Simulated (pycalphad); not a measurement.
Computed with pycalphad from the COST 507 light-alloy database (1999), at 1 atm. The database dates from 1999; later assessments differ in places, in temperatures and in the compounds included. Phase fractions are per mole of atoms.

**Question.** Give the equilibrium state of Al-1.294Cu-0.2236Li (wt.%) at 327 °C.

**Answer.** fcc, fraction 0.990, with 0.57 Cu, 0.21 Li wt.%; ALCULI_TB, fraction 0.010, with 54.8 Cu, 1.5 Li wt.%.

**Question.** Give the equilibrium state of Al-1.294Cu-0.2236Li (wt.%) at 647 °C.

**Answer.** fcc, fraction 0.836, with 0.49 Cu, 0.22 Li wt.%; liquid, fraction 0.164, with 5.3 Cu, 0.24 Li wt.%.

Database names, with the compositions (at.%) that they take in these runs: ALCULI_TB: Al 60 Cu 32 Li 8.
